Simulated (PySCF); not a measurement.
Gas-phase reaction: 2 GeHCl + 4 HCl → Ge₂H₆ + 3 Cl₂

Method: PySCF energies plus ideal-gas RRHO corrections (1 bar). † marks an energy on the PBE0/def2-TZVP geometry and frequencies; other levels use their own. MP2 freezes the core. All species are closed-shell singlets. Ge: all electrons, no relativistic terms. GeHCl: computed as isolated molecules; such fragments, hydroxides, amides, oligomers or adducts are transient or little studied in the gas. MP2 isn't extrapolated to the basis-set limit; its ΔH°(298 K) is 465.3 kJ in def2-SVP and 423.5 kJ in def2-TZVPP. The harmonic model lacks anharmonicity and excited electronic states, which grow with temperature; levels with a mode under 35 cm⁻¹ are left out. Internal rotation in Ge₂H₆ is treated as a harmonic vibration of one conformer, which makes the entropy rough.

ΔH° and ΔS° at 298 K: M06-2X/def2-TZVP† 421 kJ, -308 J/K; MP2/def2-SVP† 465 kJ, -308 J/K; PBE/def2-SVP 404 kJ, -304 J/K; PBE/def2-TZVP† 381 kJ, -308 J/K; PBE0/def2-TZVP 388 kJ, -308 J/K; LDA/def2-TZVP† 314 kJ, -308 J/K.

**Question.** With the heat capacities included, give log10 K (1 bar) at 800, 1000, 1400, 1600, 2500 K from M06-2X/def2-TZVP†, MP2/def2-SVP†, PBE/def2-SVP, PBE/def2-TZVP†, PBE0/def2-TZVP, LDA/def2-TZVP†.

**Answer.** 
```csv
T (K),M06-2X/def2-TZVP†,MP2/def2-SVP†,PBE/def2-SVP,PBE/def2-TZVP†,PBE0/def2-TZVP,LDA/def2-TZVP†
800,-43.6,-46.4,-42.2,-40.9,-41.4,-36.6
1000,-38.0,-40.3,-36.8,-35.9,-36.2,-32.4
1400,-31.5,-33.1,-30.5,-30.0,-30.2,-27.5
1600,-29.4,-30.8,-28.5,-28.1,-28.3,-25.9
2500,-24.0,-24.9,-23.3,-23.1,-23.3,-21.7
```
